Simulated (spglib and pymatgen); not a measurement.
**YbSi3Ni5: a form to analyse**

This cell was written in a non-standard basis with a shifted origin.

```cif
data_Ni20Si12Yb4
_chemical_formula_sum 'Ni20 Si12 Yb4'
_space_group_name_H-M_alt 'P 1'
_space_group_IT_number 1
_cell_length_a 7.67204
_cell_length_b 3.77179
_cell_length_c 19.06977
_cell_angle_alpha 78.592
_cell_angle_beta 84.420
_cell_angle_gamma 60.552
loop_
_space_group_symop_operation_xyz
  'x, y, z'
loop_
_atom_site_label
_atom_site_type_symbol
_atom_site_fract_x
_atom_site_fract_y
_atom_site_fract_z
_atom_site_occupancy
Ni1 Ni 0.10607 0.88593 0.38361 1
Ni2 Ni 0.18017 0.49103 0.70441 1
Ni3 Ni 0.39057 0.78063 0.20441 1
Ni4 Ni 0.65367 0.61763 0.10431 1
Ni5 Ni 0.91707 0.85423 0.60431 1
Ni6 Ni 0.40377 0.38763 0.58421 1
Ni7 Ni 0.66697 0.61363 0.59501 1
Ni8 Ni 0.89057 0.51023 0.47481 1
Ni9 Ni 0.72157 0.26563 0.38841 1
Ni10 Ni 0.22157 0.36323 0.29081 1
Ni11 Ni 0.41707 0.38363 0.07491 1
Ni12 Ni 0.16697 0.12443 0.08421 1
Ni13 Ni 0.15367 0.14703 0.57491 1
Ni14 Ni 0.90377 0.87683 0.09501 1
Ni15 Ni 0.84917 0.63803 0.88841 1
Ni16 Ni 0.68017 0.22063 0.97481 1
Ni17 Ni 0.46467 0.02733 0.88361 1
Ni18 Ni 0.60607 0.97393 0.29561 1
Ni19 Ni 0.34917 0.73563 0.79081 1
Ni20 Ni 0.96467 0.11533 0.79561 1
Si1 Si 0.95177 0.24923 0.67461 1
Si2 Si 0.15657 0.39213 0.82691 1
Si3 Si 0.68987 0.17143 0.51431 1
Si4 Si 0.88087 0.48043 0.01431 1
Si5 Si 0.61897 0.08203 0.17461 1
Si6 Si 0.65657 0.36673 0.85231 1
Si7 Si 0.41417 0.63453 0.32691 1
Si8 Si 0.91417 0.60913 0.35231 1
Si9 Si 0.45177 0.91923 0.00461 1
Si10 Si 0.38087 0.82983 0.66491 1
Si11 Si 0.18987 0.52083 0.16491 1
Si12 Si 0.11897 0.75203 0.50461 1
Yb1 Yb 0.65777 0.98503 0.73281 1
Yb2 Yb 0.41297 0.01623 0.44641 1
Yb3 Yb 0.91297 0.22983 0.23281 1
Yb4 Yb 0.15777 0.77143 0.94641 1
```

Question: What is the symmetry of this crystal? Give space group, standard cell and sites.

Answer: Orthorhombic, point group mmm, Pearson symbol oP36; the primitive cell holds 36 atoms. Sites, in one of the equivalent choices of origin:

Space group Pnma (No. 62); a = 18.6930 Å, b = 3.7718 Å, c = 6.6809 Å, α = 90.00°, β = 90.00°, γ = 90.00°

| atom | site | symmetry | x | y | z |
|---|---|---|---|---|---|
| Yb | 4c | .m. | 0.1432 | 0.2500 | 0.8776 |
| Si | 4c | .m. | 0.4150 | 0.2500 | 0.0836 |
| Si | 4c | .m. | 0.2373 | 0.2500 | 0.3788 |
| Si | 4c | .m. | 0.0753 | 0.7500 | 0.1545 |
| Ni | 4c | .m. | 0.2012 | 0.7500 | 0.1862 |
| Ni | 4c | .m. | 0.4946 | 0.2500 | 0.3684 |
| Ni | 4c | .m. | 0.0147 | 0.2500 | 0.6183 |
| Ni | 4c | .m. | 0.1148 | 0.2500 | 0.3552 |
| Ni | 4c | .m. | 0.2940 | 0.2500 | 0.0707 |

Structure: Materials Project mp-1201820, relaxed with DFT. By spglib and pymatgen, symprec 0.01 Å.
